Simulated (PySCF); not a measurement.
Ligand exchange on a metal centre used in film growth or etching (Mo Cl-CH3). Gas-phase values, no solvent. One relaxed conformer stands for each flexible species; it need not be the lowest.

Quantity: redistribution energy (mixed species minus the weighted end members), in kJ/mol.

A: 4 of 6 Cl replaced by CH3: [Mo(Cl)2(CH3)4]
B: 5 of 6 Cl replaced by CH3: [Mo(Cl)(CH3)5]
C: 1 of 6 Cl replaced by CH3: [Mo(Cl)5(CH3)]
D: 3 of 6 Cl replaced by CH3: [Mo(Cl)3(CH3)3]
E: 2 of 6 Cl replaced by CH3: [Mo(Cl)4(CH3)2]

**Question.** Order them by redistribution energy (mixed species minus the weighted end members) (lowest first) at the level BP86/6-31G* (LANL2DZ on Mo) // PBE-D3(BJ)/def2-SVP (PySCF).

**Answer.** D (-58.2 kJ/mol), A (-52.4 kJ/mol), B (-44.7 kJ/mol), E (-40.63 kJ/mol), C (-17.88 kJ/mol)
